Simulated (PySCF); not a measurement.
Gas-phase reaction: SiH4 + 3 N + 5 CH3 → H3SiCCH + 3 CH3NH2

Method: PySCF energies plus ideal-gas RRHO corrections (1 bar). † marks an energy on the PBE0/def2-TZVP geometry and frequencies; other levels use their own. 6-31G* has spherical d functions here. Open shells (unrestricted): N (multiplicity 4), CH3 (multiplicity 2); the rest are closed-shell singlets. B3LYP is the form with VWN-RPA correlation.

HF/def2-TZVP† gives ΔH°(298 K) = -896 kJ.

Q: What do LDA/def2-TZVP†, B3LYP/6-31G*, B3LYP/def2-TZVP† give?

A: LDA/def2-TZVP†: -2532 kJ; B3LYP/6-31G*: -1912 kJ; B3LYP/def2-TZVP†: -1950 kJ. For scale, ΔH°(298 K) is -896 kJ at this level, -2023 kJ at ωB97M-V/def2-TZVP†, and runs from -3391 to -831 kJ over the 20 levels computed.
